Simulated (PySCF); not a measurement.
Gas-phase reaction: 2 BH₂F + F₂ → 2 BHF₂ + H₂

Computed with PySCF and rigid-rotor harmonic-oscillator thermochemistry at 1 bar. † marks an energy on the PBE0/def2-TZVP geometry and frequencies; other levels use their own. MP2 and CCSD(T) freeze the core. 6-31G* has spherical d functions here. All species are closed-shell singlets. B3LYP is the form with VWN-RPA correlation. BH₂F: computed as isolated molecules; such fragments, hydroxides, amides, oligomers or adducts are transient or little studied in the gas. MP2 isn't extrapolated to the basis-set limit. CCSD(T) isn't extrapolated to the basis-set limit.

| level | ΔH°(298 K), kJ |
|---|---|
| B3LYP/6-31G* | ___ |
| B3LYP/def2-TZVP† | ___ |
| CCSD(T)/def2-TZVPP† | -848 |
| MP2/def2-SVP† | -887 |
| PBE/def2-SVP | -828 |
| PBE0/def2-QZVP† | ___ |
| ωB97M-V/def2-TZVP† | -848 |

Question: What belongs in the gaps?

Answer: 
- B3LYP/6-31G*, ΔH°(298 K), kJ: -828
- B3LYP/def2-TZVP†, ΔH°(298 K), kJ: -838
- PBE0/def2-QZVP†, ΔH°(298 K), kJ: -844
